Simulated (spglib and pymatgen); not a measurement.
Space group P6₃/mmc (No. 194); a = b = 7.0701 Å, c = 5.4647 Å, α = β = 90.00°, γ = 120.00°

| atom | site | symmetry | x | y | z |
|---|---|---|---|---|---|
| Er | 2d | -6m2 | 0.6667 | 0.3333 | 0.2500 |
| Lu | 6h | mm2 | 0.1662 | 0.3325 | 0.2500 |

Task: List the spots of the zero-order Laue zone for the beam along [112].

Result: one of each Friedel pair, out to 0.98 1/Å (kinematic intensities, thin crystal, no double diffraction; above 0.5 % of the strongest):

```json
[
 {"hkl": "2 -2 0", "g (1/Å)": "0.327", "d (Å)": "3.061", "I (%)": "40"},
 {"hkl": "2 0 -1", "g (1/Å)": "0.374", "d (Å)": "2.671", "I (%)": "100"},
 {"hkl": "0 2 -1", "g (1/Å)": "0.374", "d (Å)": "2.671", "I (%)": "100"},
 {"hkl": "4 -4 0", "g (1/Å)": "0.653", "d (Å)": "1.531", "I (%)": "14"},
 {"hkl": "2 2 -2", "g (1/Å)": "0.674", "d (Å)": "1.484", "I (%)": "51"},
 {"hkl": "4 0 -2", "g (1/Å)": "0.749", "d (Å)": "1.335", "I (%)": "11"},
 {"hkl": "0 4 -2", "g (1/Å)": "0.749", "d (Å)": "1.335", "I (%)": "11"},
 {"hkl": "6 -4 -1", "g (1/Å)": "0.883", "d (Å)": "1.132", "I (%)": "23"},
 {"hkl": "4 -6 1", "g (1/Å)": "0.883", "d (Å)": "1.132", "I (%)": "23"},
 {"hkl": "6 -2 -2", "g (1/Å)": "0.939", "d (Å)": "1.066", "I (%)": "6.6"},
 {"hkl": "2 -6 2", "g (1/Å)": "0.939", "d (Å)": "1.066", "I (%)": "6.6"},
 {"hkl": "6 -6 0", "g (1/Å)": "0.980", "d (Å)": "1.020", "I (%)": "24"}
]
```

Coordinates from mp-985437 of the Materials Project (computed, not measured). By spglib and pymatgen, symprec 0.01 Å.
